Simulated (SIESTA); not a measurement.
Worked example: self-consistent single point of MnTlCl3 (P1, 5 atoms in the cell) in SIESTA

Method: LDA PW92, numerical atomic orbitals DZP, PseudoDojo LDA standard norm-conserving potentials (rewritten from UPF to PSML) (SIESTA).

The input file:

```
# files in the folder: Mn.psml Tl.psml Cl.psml (PseudoDojo LDA standard)
SystemName  MnTlCl3
SystemLabel siesta

NumberOfAtoms                5
NumberOfSpecies              3
%block ChemicalSpeciesLabel
  1 25 Mn
  2 81 Tl
  3 17 Cl
%endblock ChemicalSpeciesLabel
LatticeConstant              1.0 Ang
%block LatticeVectors
     5.069270000    0.000000000    0.000000000
     0.000000000    5.069270000    0.000000000
     0.000000000    0.000000000    5.069270000
%endblock LatticeVectors
AtomicCoordinatesFormat      Fractional
%block AtomicCoordinatesAndAtomicSpecies
     0.500161000    0.507944000    0.507057000  1
    -0.005877000   -0.008335000   -0.000600000  2
     0.008318000    0.512390000    0.506001000  3
     0.520894000   -0.014936000    0.499844000  3
     0.476504000    0.502936000   -0.012302000  3
%endblock AtomicCoordinatesAndAtomicSpecies

XC.functional                LDA
XC.authors                   PW92
PAO.BasisSize                DZP
PAO.EnergyShift              0.005 Ry
MeshCutoff                   400 Ry
%block kgrid.MonkhorstPack
    3   0   0  0.0
    0   3   0  0.0
    0   0   3  0.0
%endblock kgrid.MonkhorstPack
OccupationFunction           FD
ElectronicTemperature        20.0 meV
Spin                         polarized
%block DM.InitSpin
  1 +4.00
  2 +0.00
  3 +0.00
  4 +0.00
  5 +0.00
%endblock DM.InitSpin

MaxSCFIterations             150
SCF.Mixer.Method             Broyden
SCF.Mixer.Weight             0.1
SCF.Mixer.History            8
SCF.DM.Tolerance             1.0E-04
Diag.ParallelOverK           true
WriteForces                  true
Charge.Mulliken              end
```

The program printed (abridged):

```
reinit: Reading from file input.fdf

reinit: System Name: MnTlCl3
reinit: System Label: siesta

NOTE on units for spin output:
{S} is the spin magnetic moment, in units of the Bohr magneton,
assuming a g-factor for the electron spin of exactly 2.
The spin magnetic moment is then numerically equal to the charge inbalance,
in units of electrons, between the spin-up and -down channels.

coor:   Atomic-coordinates input format  =     Fractional

siesta: Atomic coordinates (Bohr) and species
siesta:      4.79131   4.86587   4.85737  1        1
siesta:     -0.05630  -0.07985  -0.00575  2        2
siesta:      0.07968   4.90846   4.84725  3        3
siesta:      4.98992  -0.14308   4.78827  3        4
siesta:      4.56469   4.81789  -0.11785  3        5

siesta: System type = bulk

initatomlists: Number of atoms, orbitals, and projectors:      5    76    90

siesta: ******************** Simulation parameters ****************************
redata: Spin configuration                          = collinear
redata: Time-Reversal Symmetry                      = T
redata: Number of Atomic Species                    =        3
redata: Mesh Cutoff                                 =   400.0000 Ry
redata: Net charge of the system                    =     0.0000 |e|
redata: Min. number of SCF Iter                     =        0
redata: Max. number of SCF Iter                     =      150
redata: SCF convergence failure will abort job
redata: SCF mix quantity                            = Hamiltonian
redata: Mix DM or H after convergence               =   F
redata: Recompute H after scf cycle                 =   F
redata: Mix DM in first SCF step                    =   T
redata: No kicks to SCF
redata: DM Mixing Weight for Kicks                  =     0.5000
redata: Require Harris convergence for SCF          =   F
redata: Harris energy tolerance for SCF             =     0.000100 eV
   [... lines left out ...]
diag: Used triangular part                          = Lower
diag: Absolute tolerance                            =  0.100E-15
diag: Orthogonalization factor                      =  0.100E-05
diag: Memory factor                                 =  1.0000

superc: Internal auxiliary supercell:     5 x     5 x     5  =     125
superc: Number of atoms, orbitals, and projectors:    625   9500  11250

                        Single-point calculation

superc: Internal auxiliary supercell:     5 x     5 x     5  =     125
superc: Number of atoms, orbitals, and projectors:    625   9500  11250

outcell: Unit cell vectors (Ang):
        5.069270    0.000000    0.000000
        0.000000    5.069270    0.000000
        0.000000    0.000000    5.069270

outcell: Cell vector modules (Ang)   :    5.069270    5.069270    5.069270
outcell: Cell angles (23,13,12) (deg):     90.0000     90.0000     90.0000
outcell: Cell volume (Ang**3)        :    130.2676
new_DM -- step:     1
Initializing Density Matrix...

Attempting to read DM from file... Failed...
DM filled with atomic data (user-defined):

InitMesh: MESH = 64 x 64 x 64 = 262144
InitMesh: Mesh cutoff (required, used) =   400.000   440.526 Ry

stepf: Fermi-Dirac step function
        iscf     Eharris(eV)        E_KS(eV)     FreeEng(eV)     dDmax    Ef(eV) dHmax(eV)
   scf:    1    -5952.749554    -5950.339847    -5950.339847  0.872149 -2.695636 11.450762
     spin moment: {S} , |S| = {        0.0        0.0    5.00000 }     5.00000
   scf:    2    -5952.824489    -5951.657081    -5951.657081  0.079546 -3.381701  8.042064
     spin moment: {S} , |S| = {        0.0        0.0    5.00000 }     5.00000
   scf:    3    -5953.407046    -5952.954050    -5952.954050  0.176143 -4.674765  1.282457
     spin moment: {S} , |S| = {        0.0        0.0    5.00000 }     5.00000
   scf:    4    -5952.994752    -5952.975726    -5952.975726  0.009202 -4.726213  0.759743
     spin moment: {S} , |S| = {        0.0        0.0    5.00000 }     5.00000
   scf:    5    -5952.996408    -5952.988128    -5952.988128  0.013312 -4.598710  0.114366
     spin moment: {S} , |S| = {        0.0        0.0    5.00000 }     5.00000
   scf:    6    -5952.987260    -5952.988299    -5952.988299  0.003960 -4.605510  0.198305
     spin moment: {S} , |S| = {        0.0        0.0    5.00000 }     5.00000
   scf:    7    -5952.988994    -5952.988674    -5952.988674  0.001354 -4.614150  0.128740
     spin moment: {S} , |S| = {        0.0        0.0    5.00000 }     5.00000
   scf:    8    -5952.989128    -5952.988927    -5952.988927  0.001298 -4.622718  0.062318
     spin moment: {S} , |S| = {        0.0        0.0    5.00000 }     5.00000
   scf:    9    -5952.989033    -5952.989005    -5952.989005  0.001308 -4.632063  0.011947
     spin moment: {S} , |S| = {        0.0        0.0    5.00000 }     5.00000
   scf:   10    -5952.988998    -5952.989004    -5952.989004  0.000294 -4.630419  0.014915
     spin moment: {S} , |S| = {        0.0        0.0    5.00000 }     5.00000
   scf:   11    -5952.989011    -5952.989009    -5952.989009  0.000332 -4.632267  0.001456
     spin moment: {S} , |S| = {        0.0        0.0    5.00000 }     5.00000
   scf:   12    -5952.989009    -5952.989009    -5952.989009  0.000042 -4.632386  0.000781
     spin moment: {S} , |S| = {        0.0        0.0    5.00000 }     5.00000
SCF Convergence by DM+H criterion
max |DM_out - DM_in|         :     0.0000422268
max |H_out - H_in|      (eV) :     0.0007807979
SCF cycle converged after 12 iterations

Using DM_out to compute the final energy and forces

siesta: E_KS(eV) =            -5952.9890

siesta: E_KS - E_eggbox =     -5952.9890

siesta: Atomic forces (eV/Ang):
     1    0.051221   -0.194693   -0.139925
     2    0.005954   -0.036557   -0.011194
     3   -0.177792   -0.111957   -0.098607
     4    0.006902    0.431573   -0.078279
     5    0.113617   -0.090408    0.324320
   Tot   -0.000097   -0.002043   -0.003685
   Max    0.431573
   Res    0.170131    sqrt( Sum f_i^2 / 3N )
   Max    0.431573    constrained

Stress tensor Voigt[x,y,z,yz,xz,xy] (kbar):       46.32       44.03       44.64        0.68       -0.75        0.25
(Free)E + p*V (eV/cell)    -5956.6477
Target enthalpy (eV/cell)    -5952.9890

siesta: Program's energy decomposition (eV):
siesta: Ebs     =      -966.286297
siesta: Eions   =      8229.284175
siesta: Ena     =      1305.687646
siesta: Ekin    =      2634.135744
siesta: Enl     =      -318.790148
siesta: Eso     =         0.000000
siesta: Edftu   =         0.000000
siesta: DEna    =        25.858200
siesta: DUscf   =         1.014301
siesta: DUext   =         0.000000
siesta: Ex      =     -1248.896002
siesta: Ec      =      -122.714575
siesta: Exc     =     -1371.610577
siesta: Eharris =     -5952.989009
siesta: Etot    =     -5952.989009
siesta: FreeEng =     -5952.989009

siesta: Atomic forces (eV/Ang):
siesta:      1    0.051221   -0.194693   -0.139925
siesta:      2    0.005954   -0.036557   -0.011194
siesta:      3   -0.177792   -0.111957   -0.098607
siesta:      4    0.006902    0.431573   -0.078279
siesta:      5    0.113617   -0.090408    0.324320
siesta: ----------------------------------------
siesta:    Tot   -0.000097   -0.002043   -0.003685

siesta: Stress tensor (static) (eV/Ang**3):
siesta:     0.028912    0.000157   -0.000471
siesta:     0.000157    0.027483    0.000424
siesta:    -0.000471    0.000424    0.027863

siesta: Cell volume =        130.267557 Ang**3

siesta: Pressure (static):
   [... lines left out ...]
siesta:         -44.99881656        -39.00850126  kBar
   [... lines left out ...]

             -0.032  -0.012  -0.032

Species: Tl
Atom  Qatom  Qorb
               6s      6s      6py     6pz     6px     6py     6pz     6px
               5dxy    5dyz    5dz2    5dxz    5dx2-y2 6dxy    6dyz    6dz2
               6dxz    6dx2-y2
   2  6.597   0.959   0.026   0.159   0.160   0.159  -0.036  -0.036  -0.036
              1.001   1.001   1.000   1.001   1.000   0.054   0.054   0.039

              0.053   0.039

Species: Cl
Atom  Qatom  Qorb
               3s      3s      3py     3pz     3px     3py     3pz     3px
               3Pdxy   3Pdyz   3Pdz2   3Pdxz   3Pdx2-y2
   3  3.484   0.882   0.038   0.860   0.861   0.740   0.018   0.017   0.053
              0.003   0.002   0.002   0.003   0.003
   4  3.481   0.880   0.039   0.741   0.858   0.859   0.053   0.018   0.019
              0.004   0.003   0.002   0.002   0.003
   5  3.482   0.881   0.039   0.858   0.742   0.858   0.019   0.052   0.019
              0.002   0.003   0.003   0.004   0.002

mulliken: Qtot =       22.000

Mulliken Atomic Populations:
Atom #   charge [q] valence [e]      Sz [e]  Species
     1     0.322305   14.677695    4.764572  Mn
     2    -0.163924   13.163924   -0.029780  Tl
     3    -0.053345    7.053345    0.085896  Cl
     4    -0.052700    7.052700    0.090444  Cl
     5    -0.052336    7.052336    0.088868  Cl
 Total     0.000000                5.000000
```

The run converged in 12 iterations.

The starting cell comes from a database of computed structures (which also holds hypothetical and non-ambient phases and stackings), without a prior relaxation at this level. Its atoms were displaced at random from the sites of space group no. 221. With one magnetic atom in the cell only a parallel order is possible. Values carry the incompleteness of an atom-centred basis. With a pressure of about -4 GPa the cell is away from its equilibrium volume at this level.

Cost on one core of a shared machine: roughly 60 s.
